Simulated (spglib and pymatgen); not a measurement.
# CsCd(NO$_{2}$)$_{3}$ structure problem

```cif
data_Cd3Cs3N9O18
_chemical_formula_sum 'Cs3 Cd3 N9 O18'
_space_group_name_H-M_alt 'R3 :H'
_space_group_IT_number 146
_space_group_name_Hall 'R 3'
_cell_length_a 7.91986
_cell_length_b 7.91986
_cell_length_c 9.62111
_cell_angle_alpha 90.000
_cell_angle_beta 90.000
_cell_angle_gamma 120.000
loop_
_atom_site_label
_atom_site_type_symbol
_atom_site_symmetry_multiplicity
_atom_site_Wyckoff_symbol
_atom_site_fract_x
_atom_site_fract_y
_atom_site_fract_z
_atom_site_occupancy
Cs1 Cs 3 a 0.00000 0.00000 0.44527 1
Cd1 Cd 3 a 0.00000 0.00000 0.98026 1
N1 N 9 b 0.38780 0.20665 0.13895 1
O1 O 9 b 0.38332 0.10404 0.03846 1
O2 O 9 b 0.23678 0.22148 0.15723 1
```

Question: Compute the powder pattern for Co Kα radiation (λ = 1.79026 Å).

Answer: Simulated powder pattern, Co Kα, λ = 1.79026 Å (kinematic, ideal powder, no thermal factors, no anomalous dispersion; the 30 strongest lines at most, above 1 %, up to 2θ = 90°):

```json
[
 {"2θ (°)": "18.45", "d (Å)": "5.585", "I/Imax (%)": "4.4", "hkl": "(1 0 -1 1)"},
 {"2θ (°)": "26.13", "d (Å)": "3.960", "I/Imax (%)": "100", "hkl": "(1 1 -2 0)"},
 {"2θ (°)": "26.27", "d (Å)": "3.938", "I/Imax (%)": "89", "hkl": "(0 1 -1 2)"},
 {"2θ (°)": "32.17", "d (Å)": "3.230", "I/Imax (%)": "13", "hkl": "(0 2 -2 1)"},
 {"2θ (°)": "32.41", "d (Å)": "3.207", "I/Imax (%)": "8.9", "hkl": "(0003)"},
 {"2θ (°)": "37.39", "d (Å)": "2.792", "I/Imax (%)": "95", "hkl": "(2 0 -2 2)"},
 {"2θ (°)": "41.91", "d (Å)": "2.503", "I/Imax (%)": "6.5", "hkl": "(3 -1 -2 1)+(2 1 -3 1)"},
 {"2θ (°)": "42.10", "d (Å)": "2.492", "I/Imax (%)": "11", "hkl": "(1 1 -2 3)+(2 -1 -1 3)"},
 {"2θ (°)": "46.10", "d (Å)": "2.286", "I/Imax (%)": "33", "hkl": "(3 0 -3 0)"},
 {"2θ (°)": "46.19", "d (Å)": "2.282", "I/Imax (%)": "68", "hkl": "(1 2 -3 2)+(3 -2 -1 2)"},
 {"2θ (°)": "46.45", "d (Å)": "2.270", "I/Imax (%)": "27", "hkl": "(1 0 -1 4)"},
 {"2θ (°)": "53.76", "d (Å)": "1.980", "I/Imax (%)": "22", "hkl": "(2 2 -4 0)"},
 {"2θ (°)": "54.07", "d (Å)": "1.969", "I/Imax (%)": "19", "hkl": "(0 2 -2 4)"},
 {"2θ (°)": "57.48", "d (Å)": "1.862", "I/Imax (%)": "4.9", "hkl": "(0 3 -3 3)+(3 0 -3 3)"},
 {"2θ (°)": "57.78", "d (Å)": "1.853", "I/Imax (%)": "4.4", "hkl": "(0 1 -1 5)"},
 {"2θ (°)": "60.80", "d (Å)": "1.769", "I/Imax (%)": "23", "hkl": "(3 1 -4 2)+(4 -1 -3 2)"},
 {"2θ (°)": "61.02", "d (Å)": "1.763", "I/Imax (%)": "20", "hkl": "(3 -1 -2 4)+(2 1 -3 4)"},
 {"2θ (°)": "64.47", "d (Å)": "1.678", "I/Imax (%)": "3.5", "hkl": "(2 0 -2 5)"},
 {"2θ (°)": "67.31", "d (Å)": "1.615", "I/Imax (%)": "7.5", "hkl": "(0 4 -4 2)"},
 {"2θ (°)": "70.81", "d (Å)": "1.545", "I/Imax (%)": "6.5", "hkl": "(3 -2 -1 5)+(1 2 -3 5)"},
 {"2θ (°)": "73.46", "d (Å)": "1.497", "I/Imax (%)": "20", "hkl": "(1 4 -5 0)+(4 1 -5 0)"},
 {"2θ (°)": "73.53", "d (Å)": "1.496", "I/Imax (%)": "17", "hkl": "(5 -3 -2 2)+(2 3 -5 2)"},
 {"2θ (°)": "73.73", "d (Å)": "1.492", "I/Imax (%)": "15", "hkl": "(1 3 -4 4)+(4 -3 -1 4)"},
 {"2θ (°)": "74.06", "d (Å)": "1.486", "I/Imax (%)": "11", "hkl": "(1 1 -2 6)+(2 -1 -1 6)"},
 {"2θ (°)": "79.75", "d (Å)": "1.396", "I/Imax (%)": "8.1", "hkl": "(4 0 -4 4)"},
 {"2θ (°)": "83.24", "d (Å)": "1.348", "I/Imax (%)": "3.8", "hkl": "(1 0 -1 7)"},
 {"2θ (°)": "85.40", "d (Å)": "1.320", "I/Imax (%)": "4.9", "hkl": "(3 3 -6 0)"},
 {"2θ (°)": "85.46", "d (Å)": "1.319", "I/Imax (%)": "4.2", "hkl": "(5 0 -5 2)"},
 {"2θ (°)": "85.65", "d (Å)": "1.317", "I/Imax (%)": "7.8", "hkl": "(5 -2 -3 4)+(3 2 -5 4)"},
 {"2θ (°)": "85.98", "d (Å)": "1.313", "I/Imax (%)": "5.9", "hkl": "(0 3 -3 6)+(3 0 -3 6)"}
]
```

Structure: Materials Project mp-6628, relaxed with DFT. Worked out with spglib and pymatgen to 0.01 Å.
